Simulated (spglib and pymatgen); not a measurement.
A powder of Cs2KYI6 is cubic.

Simulated powder pattern, Cu Kα, λ = 1.54184 Å (kinematic, ideal powder, no thermal factors, no anomalous dispersion; the 18 strongest lines at most, above 1 %, up to 2θ = 90°):

```
2θ (°)  I/Imax (%)
------  ----------
11.96          8.6
13.81          6.2
19.58          7.2
24.04          100
27.83           87
36.41          6.3
39.77           64
47.01           45
49.24           22
50.86          4.3
57.51           10
63.23           17
65.07           27
72.19           19
76.92          5.2
77.35           12
85.73          6.0
86.98          3.4
```

Index the lines and give the lattice centring and cell parameters.

Centring F, a = b = c = 12.8211 Å, α = β = γ = 90.00°. Lines: 11.96° (111), 13.81° (200), 19.58° (220), 24.04° (222), 27.83° (400), 36.41° (511)+(333), 39.77° (440), 47.01° (622), 49.24° (444), 50.86° (551)+(711), 57.51° (800), 63.23° (662), 65.07° (840), 72.19° (844), 76.92° (951)+(773), 77.35° (10 2 2)+(666), 85.73° (880), 86.98° (955)+(11 3 1). The structure behind the pattern has space group Fm-3m (No. 225); the lines alone need not fix it.

Coordinates from mp-1112687 of the Materials Project (computed, not measured). Worked out with spglib and pymatgen to 0.01 Å.
